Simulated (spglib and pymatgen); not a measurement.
Space group C2/m (No. 12); a = 6.5030 Å, b = 2.8689 Å, c = 5.2947 Å, α = γ = 90.00°, β = 103.22°

| atom | site | symmetry | x | y | z |
|---|---|---|---|---|---|
| Li | 4i | m | 0.1720 | 0.0000 | 0.6466 |
| Cu | 2b | 2/m | 0.0000 | 0.5000 | 0.0000 |
| O | 4i | m | 0.1055 | 0.0000 | 0.2568 |

Q: Do the factor-group analysis of the Γ-point phonons.

A: Point group 2/m, 5 atoms in the primitive cell, 15 modes. Γ = 4Ag + 2Bg + 3Au + 6Bu. Acoustic: Au + 2Bu. IR active: 2Au + 4Bu. Raman active: 4Ag + 2Bg. Silent: none. (Labels as in phonopy's character tables, standard setting.)

Q: Can this crystal be polar, piezoelectric or chiral, and how many independent tensor components has it?

A: 
```
Item                                                                                                        Result
------------------------  ----------------------------------------------------------------------------------------
Point group                                                                                                    2/m
Centre of inversion                                                                                            yes
Chiral (Sohncke) group                                                                                          no
Spontaneous polarisation                                                                                 forbidden
Dielectric tensor                                                       4 independent; non-zero ε11, ε22, ε33, ε13
Piezoelectric tensor                                                                                      all zero
Elastic tensor            13 independent; non-zero C11, C12, C13, C15, C22, C23, C25, C33, C35, C44, C46, C55, C66
```

(Cartesian frame: b along y, a along x; Voigt indices.)

The structure is the DFT-relaxed one (GGA, GGA+U or r2SCAN) of Materials Project entry mp-1239022. Analysis: spglib and pymatgen, 0.01 Å.
